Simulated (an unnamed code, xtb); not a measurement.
Homolysis of single bonds, series HO-X. Gas-phase values, no solvent. One relaxed conformer stands for each flexible species; it need not be the lowest. Strings in code marks are SMILES.

Quantity: homolytic bond dissociation enthalpy at 298 K (no spin–orbit term), in kcal/mol. Thermal and zero-point terms are GFN2-xTB rigid-rotor harmonic values (xtb).

A: C–O bond of `CCO` (C–C–O–H torsion 59°), giving `[CH2]C` and `[OH]`
B: C–C bond of `CC(C)O` (C–C–O–H torsion 178°), giving `C[CH]O` (C–C–O–H torsion 177°) and `[CH3]`
C: O–S bond of `OS` (H–O–S–H torsion 91°), giving `[OH]` and `[SH]`
D: C–O bond of `CO`, giving `[CH3]` and `[OH]`
E: O–Si bond of `O[SiH3]`, giving `[OH]` and `[SiH3]`
F: C–O bond of `O=CO` (O–C–O–H torsion 0°), giving `[CH]=O` and `[OH]`

**Question.** Put the candidates in order of homolytic bond dissociation enthalpy at 298 K (no spin–orbit term), lowest first, for frozen-core MP2/cc-pVTZ // B3LYP-D3(BJ)/def2-TZVP (unnamed code).

**Answer.** C (72.6 kcal/mol), B (89.9 kcal/mol), D (96.5 kcal/mol), A (99.2 kcal/mol), F (115.7 kcal/mol), E (127.1 kcal/mol)
